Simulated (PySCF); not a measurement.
Gas-phase reaction: GeH3 + H → GeH4

Computed with PySCF and rigid-rotor harmonic-oscillator thermochemistry at 1 bar. † marks an energy on the PBE0/def2-TZVP geometry and frequencies; other levels use their own. CCSD(T) freezes the core. Open shells (unrestricted): GeH3 (multiplicity 2), H (multiplicity 2); the rest are closed-shell singlets. B3LYP is the form with VWN-RPA correlation. Ge: all electrons, no relativistic terms. GeH3: computed as isolated molecules; such fragments, hydroxides, amides, oligomers or adducts are transient or little studied in the gas. CCSD(T) isn't extrapolated to the basis-set limit.

PBE/def2-TZVP† gives ΔH°(298 K) = -341 kJ.

Question: What do CCSD(T)/def2-SVP†, PBE/def2-SVP, B3LYP/def2-TZVP† give?

Answer: CCSD(T)/def2-SVP†: -343 kJ; PBE/def2-SVP: -342 kJ; B3LYP/def2-TZVP†: -352 kJ. For scale, ΔH°(298 K) is -341 kJ at this level, -354 kJ at ωB97M-V/def2-TZVP†, and runs from -407 to -268 kJ over the 20 levels computed.
